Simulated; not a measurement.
# Sc2NOF MXene monolayer in a perpendicular field, part 2 of 2

Wanted: the out-of-plane response of the Sc2NOF MXene monolayer. A positive field points along +c.

Plane-wave DFT, PBE-D3(BJ), built-in PAW (set soft_1); PAW set soft_1.

So far. Step 2 (Relaxation): The lattice constant a goes from 3.155 to 3.221 Å.

## 3. Single point, field 0

A sawtooth potential applies the field, turning back in the middle of the vacuum. With the dipole correction the typed value is the field outside the slab. The induced dipole is small, so the SCF threshold is tight.

The cell differs from the one that the last finished run ended in (c 40.551 → 22.554 Å).

Input file input.yaml:

```yaml
crystal:
  lattice:
    - [3.2207151035, 0.0, 0.0]
    - [-1.6103575517, 2.789221098, 0.0]
    - [0.0, 0.0, 22.5535935772]
  atoms:
    - { symbol: F, position: [0.3333333333, 0.6666666667, 0.3990494894] }
    - { symbol: Sc, position: [0.6666666667, 0.3333333333, 0.4515878349] }
    - { symbol: "N", position: [0.0, 0.0, 0.4978777425] }
    - { symbol: Sc, position: [0.3333333333, 0.6666666667, 0.5682966649] }
    - { symbol: O, position: [0.6666666667, 0.3333333333, 0.6009505106] }
kpoints:
  mp_grid: { grid: [18, 18, 1] }
  band_path:
    path: [[0, 0, 0], [0.5, 0, 0], [0.33333333, 0.33333333, 0], [0, 0, 0]]
    npoints: 16
hamiltonian:
  xc: pbe
  dispersion: d3bj
  pseudopotentials: { kind: paw, paw: { folder: soft_1 } }
scf:
  occupations: { method: fermi_dirac, width: 0.02585 }
  convergence: { dr2_threshold: 1.0e-10 }
efield:
  axis: 3
  dipole_correction: true
  ramp_position: 0.97
  ramp_width: 0.06
  amplitude: 0
output:
  dos: { projected: true, e_range: [-6, 5] }
  write_potential: true
  write_density: true
  volumetric_format: npy
  elf: true
```

Run with:

```
> dft run input.yaml --threads 2 --pin off --max-ram 3072MiB --backend cpu --events-out ev --progress --plain --runs-dir out
```

Numbers of over 12 decimals in the logs are rounded to 6 here.

The log of the run:

```text
[...]
Crystal: 5 atoms, lattice volume = 202.605 Å³
Basis set: ecut = 420 eV, 4023 PW (Γ)
Bands: 25, of which v1, the nominal top of the filled ones, is band 20 counted from 1 (19 counted from 0)
Symmetry: 6 space group operations
[...]
k-points: 37 of 324 (time reversal used)
[...]
SCF iter   1: F=—  HF=-6047.528604 eV  |F-HF|=—  |Δ(HF+E_count)|=         —  Δρ=9.62e-2  dr2=2.34e1  ethr=3.10e-3  p=-0.000 e·Å  D=-1.69e-6 V/Å  ΔV_dip=0.00 eV  dr2_dipole=1.73e-1  V_vac-E_F(+/−)=10.02/10.02 eV  ⟨swp⟩=6.6  Hψ=4576  notcnv=0
efield: sawtooth ramp at fractional position 0.9700 (set: `efield.ramp_position`, or a place that a band, a saddle search or an elastic batch's reference lends), width 0.0600; the density the first Hamiltonian is built on has a dipole p = -0.000 e·Å; the dipole correction subtracts the counter field D = -1.69e-6 V/Å, which shifts the + side's vacuum level by +0.00 eV against the − side's; the planar-averaged density in the ramp window peaks in size at 2.7e-6 e/Å³
[...]
SCF iter   2: F=—  HF=-6048.458370 eV  |F-HF|=—  |Δ(HF+E_count)|=   9.30e-1  Δρ=1.58e-1  dr2=1.25e2  ethr=3.10e-3  p=-0.311 e·Å  D=-2.78e-1 V/Å  ΔV_dip=6.26 eV  dr2_dipole=1.96e1  V_vac-E_F(+/−)=8.52/2.25 eV  ⟨swp⟩=6.4  Hψ=3137  notcnv=0  defer=40  recentre
[...]
SCF iter  15: F=-6041.472798 eV  HF=-6041.472798 eV  |F-HF|=1.16e-10  |Δ(HF+E_count)|=  4.09e-10  Δρ=1.82e-7  dr2=2.67e-11  ethr=1.00e-12  p=-0.050 e·Å  D=-4.43e-2 V/Å  ΔV_dip=1.00 eV  dr2_dipole=6.04e-13  V_vac-E_F(+/−)=5.79/4.80 eV  ⟨swp⟩=11.0  Hψ=4346  notcnv=0
SCF 1 converged in 15 iterations: F = -6041.472798 eV  dr2 = 2.67e-11
[...]
NSCF: frozen V_eff on 49 k-points
efield: sawtooth ramp at fractional position 0.9700 (kept from the solve that this one continues, or follows in the run), width 0.0600; the density the first Hamiltonian is built on has a dipole p = -0.050 e·Å; the dipole correction subtracts the counter field D = -4.43e-2 V/Å, which shifts the + side's vacuum level by +1.00 eV against the − side's; the planar-averaged density in the ramp window peaks in size at 2.8e-6 e/Å³
[...]
SCF converged after 15 iterations
Free energy (F): -6041.472798 eV
[...]
Internal energy: -6041.472798 eV  (E = F + TS)
E sigma→0 (E₀):  -6041.472798 eV
Fermi energy:    -0.735928 eV
Dipole field:    D = -0.044263 V/Å  (p = -0.049560 e·Å, saw-weighted, corrected)
Work function:   Φ+ = 5.7947 eV   Φ− = 4.7965 eV
Levels:          The Fermi level and band energies are counted from a zero that moves with the ramp; work functions are not
[...]
--- Band table (eV; the first three rows and the last of 37) ---
  k-point 0: bands = [... 16 lower, -4.5787, -2.9807, -2.5609, -2.5609, 1.7052, 1.7052, 2.0689, 3.0449, ... 1 higher]
  k-point 1: bands = [... 16 lower, -4.5551, -2.9856, -2.6040, -2.5806, 1.6485, 1.7382, 2.1292, 2.8944, ... 1 higher]
  k-point 2: bands = [... 16 lower, -4.4870, -3.0787, -2.6425, -2.6342, 1.5366, 1.8335, 2.2021, 2.7627, ... 1 higher]
  k-point 36: bands = [... 16 lower, -4.3528, -3.5875, -3.4269, -2.6415, 1.8753, 1.9645, 2.2180, 3.0364, ... 1 higher]
```

The job ended after 23 s (2 threads of Arm Neoverse V1, shared host; peak memory 0.53 GiB; 46 s of CPU time).

Numbers from this step:

- dipole along the normal: -0.04956 e·Å
- gap along the path: 3.655 eV
- smallest direct gap along the path: 3.903 eV
- step between the vacuum levels: 0.9983 eV
- ionisation energy, upper face: 7.620 eV
- electron affinity, upper face: 3.964 eV
- ionisation energy, lower face: 6.621 eV
- gap, the smaller of path and mesh: 3.655 eV

Running mean over a fixed 2.7 Å (it still follows the layers) of the planar mean; the ramp of the sawtooth is left out. Table of electron's electrostatic potential energy less the Fermi level by z:

| z (Å) | electron's electrostatic potential energy less the Fermi level (eV) |
| --- | --- |
| 3.0 | 4.80 |
| 3.5 | 4.80 |
| 4.0 | 4.80 |
| 4.5 | 4.80 |
| 5.0 | 4.80 |
| 5.5 | 4.80 |
| 6.0 | 4.79 |
| 6.5 | 4.77 |
| 7.0 | 4.64 |
| 7.5 | 3.62 |
| 8.0 | 1.61 |
| 8.5 | -0.819 |
| 9.0 | -3.98 |
| 9.5 | -6.72 |
| 10.0 | -8.44 |
| 10.5 | -8.26 |
| 11.0 | -7.61 |
| 11.5 | -7.52 |
| 12.0 | -7.78 |
| 12.5 | -7.72 |
| 13.0 | -6.62 |
| 13.5 | -5.22 |
| 14.0 | -2.61 |
| 14.5 | 0.836 |
| 15.0 | 3.90 |
| 15.5 | 5.44 |
| 16.0 | 5.73 |
| 16.5 | 5.78 |
| 17.0 | 5.79 |
| 17.5 | 5.79 |
| 18.0 | 5.79 |
| 18.5 | 5.79 |
| 19.0 | 5.79 |
| 19.5 | 5.79 |

The density of states has structure finer than the step of the table below, so its rows give means over 0.25 eV, whole bins alone (the curve runs from -6 to 3.48 eV). Peaks (eV: height): -3.790: 9.43, -3.740: 8.22, -3.550: 8.81, -3.220: 8.92, -2.170: 10.4, -2.000: 11.5, -1.890: 10.7.

Density of states against energy, zero at the Fermi level of the run, which the smearing sets inside the gap; means over each step:

| energy (eV) | density of states (states/eV a cell) |
| --- | --- |
| -4.75 | 0 |
| -4.50 | 2.04 |
| -4.25 | 4.48 |
| -4.00 | 1.54 |
| -3.75 | 6.42 |
| -3.50 | 4.35 |
| -3.25 | 5.11 |
| -3.00 | 4.18 |
| -2.75 | 2.90 |
| -2.50 | 1.87 |
| -2.25 | 5.80 |
| -2.00 | 8.29 |
| -1.75 | 0.853 |
| -1.50 | 0 |
| -1.25 | 0 |
| -1.00 | 0 |
| -0.75 | 0 |
| -0.50 | 0 |
| -0.25 | 0 |
| 0.00 | 0 |
| 0.25 | 0 |
| 0.50 | 0 |
| 0.75 | 0 |
| 1.00 | 0 |
| 1.25 | 0 |
| 1.50 | 0 |
| 1.75 | 0.699 |
| 2.00 | 3.67 |
| 2.25 | 3.03 |
| 2.50 | 2.78 |
| 2.75 | 3.01 |
| 3.00 | 3.15 |
| 3.25 | 2.43 |

Projected DOS per atom over height of the atomic layer and energy from the Fermi level. Layers: F Sc N Sc O from below.

Ten even steps from '_' (0.00 states/eV) to '@' (3.22 states/eV), each cell a mean:
```
__++__..__
__##__::__
__++__..__
__**__..__
__________
__________
__________
__________
__________
__________
__________
__________
__::%%__++
__..**__--
__..--..::
____--::##
____----@@
____::..--
____....::
__________
__________
**________
```
Columns: height of the atomic layer (Å) from 9 to 13.6 (not evenly spaced); rows upwards: energy from the Fermi level (eV) from -5.96 to 3.4.

Electronic bands along the path, in eV, zero at the Fermi level of the run, which the smearing sets inside the gap:

| point | band 17 | band 18 | band 19 | band 20 | band 21 | band 22 | band 23 | band 24 |
| --- | --- | --- | --- | --- | --- | --- | --- | --- |
| Γ | -3.84 | -2.24 | -1.82 | -1.82 | 2.44 | 2.44 | 2.80 | 3.78 |
| halfway | -3.45 | -2.78 | -2.09 | -1.91 | 2.00 | 2.86 | 3.02 | 3.68 |
| M | -3.11 | -2.76 | -2.29 | -2.20 | 1.83 | 3.53 | 3.80 | 3.87 |
| halfway | -3.21 | -3.07 | -2.41 | -1.99 | 2.06 | 3.18 | 3.43 | 3.81 |
| K | -3.62 | -2.85 | -2.69 | -1.91 | 2.61 | 2.70 | 2.95 | 3.77 |
| halfway | -3.36 | -2.90 | -2.16 | -1.92 | 2.19 | 2.47 | 3.42 | 3.65 |
| Γ | -3.84 | -2.24 | -1.82 | -1.82 | 2.44 | 2.44 | 2.80 | 3.78 |

Electrostatic potential energy in the ca plane at fractional y = 0.333, with atoms of Sc and O within 0.2 Å of it. With pseudopotentials it is smooth inside the atoms' cores, unlike the true potential.

Ten even steps from '0' (-38 eV) to '9' (5 eV), each cell a mean:
```
99999999999999999999875335788888778999999999
99999999999999999999862000588987103899999999
99999999999999999999851000478995001899999999
99999999999999999999862001588987214999999999
99999999999999999999886435788887778999999999
99999999999999999999988778888866789999999999
99999999999999999999988888888765689999999999
99999999999999999999988778888876789999999999
```
Columns run along c (16.0 Å, from fractional 0.07 to 0.78 of the cell; values clipped at the 3rd and 97th percentile), rows up along a (3.2 Å). Atoms in or near the plane, at fractional coordinates: Sc at (0.45, 0.67), O at (0.60, 0.67).

Valence density in the ca plane at fractional y = 0.333, with atoms of Sc and O within 0.2 Å of it. It is the smooth field of the valence electrons, not physical close to the nuclei.

Ten steps, logarithmic in the rise over the least value, from '0' (0.0 e/Å³) to '9' (8.1 e/Å³), each cell a mean:
```
00000000001235653222234543100000000000000000
00000000000258985211247874200000000000000000
00000000000269996211258985200000000000000000
00000000000258975211247874200000000000000000
00000000011235543222234542100000000000000000
00000000012322233332333221000000000000000000
00000000023322234433343210000000000000000000
00000000012222233332233221000000000000000000
```
Columns run along c (16.0 Å, from fractional 0.23 to 0.94 of the cell), rows up along a (3.2 Å). Atoms in or near the plane, at fractional coordinates: Sc at (0.45, 0.67), O at (0.60, 0.67).

ELF in the ca plane at fractional y = 0.333, with atoms of Sc and O within 0.2 Å of it. It is the smooth field of the valence electrons, not physical close to the nuclei.

Values, 5 rows by 16 columns, each cell a mean:
```
0.00 0.00 0.00 0.00 0.00 0.04 0.11 0.49 0.28 0.15 0.51 0.74 0.27 0.02 0.00 0.00
0.00 0.00 0.00 0.00 0.00 0.00 0.16 0.41 0.38 0.13 0.67 0.70 0.38 0.03 0.00 0.00
0.00 0.00 0.00 0.00 0.00 0.04 0.11 0.51 0.28 0.14 0.53 0.74 0.28 0.02 0.00 0.00
0.00 0.00 0.00 0.00 0.01 0.18 0.42 0.12 0.55 0.29 0.17 0.20 0.05 0.00 0.00 0.00
0.00 0.00 0.00 0.00 0.01 0.19 0.44 0.12 0.57 0.30 0.15 0.17 0.04 0.00 0.00 0.00
```
Columns run along c (16.0 Å, from fractional 0.12 to 0.83 of the cell), rows up along a (3.2 Å). Atoms in or near the plane, at fractional coordinates: Sc at (0.45, 0.67), O at (0.60, 0.67).

The gap is 3.66 eV, with the valence edge 7.62 eV and the conduction edge 3.96 eV under the upper vacuum level.

## 4. Single point, field 0.1 V/Å

Edit input.yaml of step 3 so:

```diff
@@ -26,7 +26,6 @@
   dipole_correction: true
-  ramp_position: 0.97
-  ramp_width: 0.06
-  amplitude: 0
+  ramp_position: 0.9407
+  ramp_width: 0.136
+  amplitude: 0.1
 output:
-  dos: { projected: true, e_range: [-6, 5] }
   write_potential: true
@@ -34,2 +33 @@
   volumetric_format: npy
-  elf: true
```

The log of the run:

```text
[...]
Crystal: 5 atoms, lattice volume = 202.605 Å³
Basis set: ecut = 420 eV, 4023 PW (Γ)
Bands: 25, of which v1, the nominal top of the filled ones, is band 20 counted from 1 (19 counted from 0)
Symmetry: 6 space group operations
[...]
k-points: 37 of 324 (time reversal used)
[...]
k-point 0: bands = [... 16 lower, -4.5582, -2.9793, -2.5742, -2.5742, 1.6876, 1.6876, 2.0170, 2.9798, ... 1 higher]
  k-point 1: bands = [... 16 lower, -4.5345, -2.9852, -2.6161, -2.5936, 1.6281, 1.7206, 2.0864, 2.8549, ... 1 higher]
  k-point 2: bands = [... 16 lower, -4.4662, -3.0822, -2.6498, -2.6467, 1.5151, 1.8159, 2.1800, 2.7204, ... 1 higher]
  k-point 36: bands = [... 16 lower, -4.3460, -3.5680, -3.4380, -2.6299, 1.8655, 1.9419, 2.2013, 3.0344, ... 1 higher]
[key lines of the parts left out:]
SCF converged after 16 iterations
Free energy (F): -6041.469055 eV
Fermi energy:    -0.745846 eV
Dipole field:    D = -0.022607 V/Å  (p = -0.025312 e·Å, saw-weighted, corrected)
```

The job ended after 24 s (2 threads; peak memory 0.5 GiB).

The dipole is -0.0253 e·Å, 0.0242 e·Å from its value without field, and the gap 3.654 eV.

## 5. Atoms held, field -0.1 V/Å

Edit input.yaml of step 4 so:

```diff
@@ -28,3 +28,3 @@
   ramp_width: 0.136
-  amplitude: 0.1
+  amplitude: -0.1
 output:
```

The log of the run:

```text
[...]
Crystal: 5 atoms, lattice volume = 202.605 Å³
Basis set: ecut = 420 eV, 4023 PW (Γ)
Bands: 25, of which v1, the nominal top of the filled ones, is band 20 counted from 1 (19 counted from 0)
Symmetry: 6 space group operations
[...]
k-points: 37 of 324 (time reversal used)
[...]
k-point 0: bands = [... 16 lower, -4.6171, -2.9994, -2.5654, -2.5654, 1.7048, 1.7048, 2.0958, 3.0194, ... 1 higher]
  k-point 1: bands = [... 16 lower, -4.5936, -3.0034, -2.6096, -2.5853, 1.6502, 1.7378, 2.1482, 2.8955, ... 1 higher]
  k-point 2: bands = [... 16 lower, -4.5257, -3.0929, -2.6527, -2.6395, 1.5394, 1.8330, 2.2031, 2.7751, ... 1 higher]
  k-point 36: bands = [... 16 lower, -4.3779, -3.6244, -3.4337, -2.6706, 1.8665, 1.9690, 2.2164, 3.0213, ... 1 higher]
[key lines of the parts left out:]
SCF converged after 15 iterations
Free energy (F): -6041.478967 eV
Fermi energy:    -0.743056 eV
Dipole field:    D = -0.065929 V/Å  (p = -0.073819 e·Å, saw-weighted, corrected)
```

Elapsed: 23 s, on 2 threads; peak memory 0.5 GiB.

The dipole is -0.0738 e·Å, -0.0243 e·Å from its value without field, and the gap 3.657 eV.

## 6. Response, atoms held

This step: plane-wave DFT, PBE-D3(BJ), built-in PAW (set soft_1); response to a field along the normal, atoms held; PAW set soft_1.

The dipoles give the slope, and the difference of two potentials shows where the field is screened.

Numbers from this step:

| Quantity | Value |
| --- | --- |
| equivalent conductor thickness p/(ε₀AE) | 4.885 Å |
| distance between the outer atoms | 4.554 Å |

The dipole of the cell by applied field:

| applied field (V/Å) | dipole of the cell (e·Å) |
| --- | --- |
| -0.1000 | -0.0738 |
| 0.0000 | -0.0496 |
| 0.1000 | -0.0253 |

Local field over the applied field, running mean. From the potentials at -0.1 and 0.1 V/Å; running mean over 2.5 Å. Table of local field over applied field by z:

| z (Å) | local field over applied field |
| --- | --- |
| 4.09 | 1.000 |
| 4.51 | 1.000 |
| 4.93 | 1.000 |
| 5.22 | 0.999 |
| 5.64 | 0.998 |
| 6.06 | 0.995 |
| 6.48 | 0.984 |
| 6.77 | 0.969 |
| 7.19 | 0.921 |
| 7.61 | 0.839 |
| 8.03 | 0.738 |
| 8.32 | 0.665 |
| 8.74 | 0.553 |
| 9.16 | 0.433 |
| 9.59 | 0.320 |
| 9.87 | 0.263 |
| 10.29 | 0.200 |
| 10.71 | 0.160 |
| 11.14 | 0.144 |
| 11.42 | 0.141 |
| 11.84 | 0.140 |
| 12.26 | 0.154 |
| 12.69 | 0.186 |
| 12.97 | 0.223 |
| 13.39 | 0.300 |
| 13.81 | 0.400 |
| 14.24 | 0.530 |
| 14.52 | 0.625 |
| 14.94 | 0.757 |
| 15.36 | 0.868 |
| 15.79 | 0.941 |
| 16.07 | 0.968 |
| 16.49 | 0.988 |
| 16.92 | 0.996 |
| 17.34 | 0.998 |
| 17.62 | 0.999 |
| 18.04 | 1.000 |
| 18.47 | 1.000 |

The induced electron density oscillates, so the rows of the table below give means over windows of 0.5 Å about each position, cut where the curve ends. Its maxima inside the range that stand out by 2 % of the span (Å: e/Å³ per V/Å): 8.46: 0.00310, 9.16: 0.00149, 10.15: 0.00187, 11.28: 1.7e-4, 12.69: 0.00162, 13.67: -0.00120. Its minima: 8.88: 9.3e-4, 9.59: 1.7e-4, 10.99: -2.6e-4, 11.84: -0.00163, 13.39: -0.00178, 14.24: -0.00360.

Electrons, planar mean, per unit field. Induced electron density against z; means over each step:

| z (Å) | induced electron density (e/Å³ per V/Å) |
| --- | --- |
| 4.5 | 2.9e-7 |
| 5.0 | 1.1e-6 |
| 5.5 | 4.4e-6 |
| 6.0 | 1.7e-5 |
| 6.5 | 6.6e-5 |
| 7.0 | 2.4e-4 |
| 7.5 | 7.8e-4 |
| 8.0 | 0.00211 |
| 8.5 | 0.00263 |
| 9.0 | 0.00123 |
| 9.5 | 5.0e-4 |
| 10.0 | 0.00151 |
| 10.5 | 0.00106 |
| 11.0 | -1.4e-5 |
| 11.5 | -4.7e-4 |
| 12.0 | -0.00129 |
| 12.5 | 8.6e-4 |
| 13.0 | 2.3e-4 |
| 13.5 | -0.00151 |
| 14.0 | -0.00267 |
| 14.5 | -0.00301 |
| 15.0 | -0.00148 |
| 15.5 | -5.4e-4 |
| 16.0 | -1.8e-4 |
| 16.5 | -5.3e-5 |
| 17.0 | -1.4e-5 |
| 17.5 | -3.9e-6 |
| 18.0 | -9.7e-7 |

The smaller of the gaps on the path and on the k-mesh, counted as 0 under 0.03 eV; in a wide-gap layer a fall can come from a state in the tilted vacuum. The gap stays at 3.66 eV for applied field from -0.1 to 0.1 V/Å.

By hand: between -0.1 and 0.1 V/Å the dipole changes by 0.04851 e·Å, a slope of 0.2425 e·Å²/V. A perfect conductor of thickness t has p = ε₀AEt, so t = 180.95 × 0.2425 / 8.983 = 4.89 Å (e/ε₀ = 180.95 V·Å, A in Å²).

The induced dipole is that of a conductor 4.89 Å thick.

## 7. Summary of results

```yaml
gap_without_field: 3.66 eV
ionisation_energy_upper_face: 7.62 eV
electron_affinity_upper_face: 3.96 eV
step_between_the_vacuum_levels: 0.998 eV
equivalent_conductor_thickness_atoms_held: 4.89 Å
```

In words: The induced dipole equals that of a perfect conductor 4.89 Å thick, while the outer atoms lie 4.55 Å apart; an out-of-plane ε follows only once a thickness t is chosen, by 1 − 1/ε = 4.89 Å / t. The two faces differ: the vacuum level above lies 1.00 eV higher than the one below. The gap stays within 0.01 eV of 3.66 eV over the fields run, up to 0.1 V/Å in size. Semilocal functionals give gaps that are too small, and excitons are not included. The MXene's terminations sit over the metal atoms of its far layer; the site over carbon or nitrogen, which some compounds prefer, was not run.

[Logs are printed without paths, hosts, clocks, repeated set-up lines and the standing remarks that a program may print on its own settings, such as how far it seeks lower states.]

[Hosts, paths, dates, database ids (printed as entryN), source tags and the programs' standing remarks are cut or masked in the printed files.]

[Maps of the electrostatic potential energy from the program leave out the sawtooth potential of an applied field or a dipole correction, so their vacuum need not be flat; planar profiles and work functions include it.]

[The density of states shown here was stored with 400 of the rows of the run's finer table, so its peaks can read low, often by over a quarter, or be missed, and its means over a window can be off by a tenth or more.]
